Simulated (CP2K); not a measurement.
The C K edge of guanidine was computed by TDDFT (CP2K XAS_TDP, aug-cc-pVDZ, TDA) at these levels: BHandHLYP, PBEh(45%) and PBEh(45%) + GW2X. The first three lines of C2 (bonded to 3 N) with a strength over 0.0015, energy in eV and strength:

```tsv
run	first	second	third
1	290.05 (0.073)	293.93 (0.006)	294.47 (0.004)
2	285.82 (0.078)	289.82 (0.002)	289.99 (0.007)
3	283.86 (0.075)	287.74 (0.006)	288.28 (0.004)
```

**Question.** Which run is which?

Run 1: PBEh(45%) + GW2X (45 % exact exchange). Run 2: BHandHLYP (50 % exact exchange). Run 3: PBEh(45%) (45 % exact exchange). Self-interaction lifts the core level, so the uncorrected lines rise with the share of exact exchange. The GW2X run keeps the spacings of its parent: 3.88 eV between the first two lines in run 1, 3.88 eV in run 3. Its shift is +6.19 eV, since the Kohn–Sham level at this share of exchange lies that far above the quasiparticle level.

Wall times in the study that this comes from, which may hold more runs than are used here (CP2K, core-level spectrum, CH5N3, 9 atoms, basis aug-cc-pVDZ), all on 2 threads of Arm Neoverse V2, shared host:

| level | runs | wall time |
| --- | --- | --- |
| PBEh(45%), all-electron | 2 | 13 to 37 s each |
| BHandHLYP, all-electron | 1 | 35 s |

[Banner, clock and machine lines of the logs are left out without a mark of their own.]

[Logs are printed without paths, hosts, clocks, repeated set-up lines and the standing remarks that a program may print on its own settings, such as how far it seeks lower states.]

[Hosts, paths, dates, database ids (printed as entryN), source tags and the programs' standing remarks are cut or masked in the printed files.]
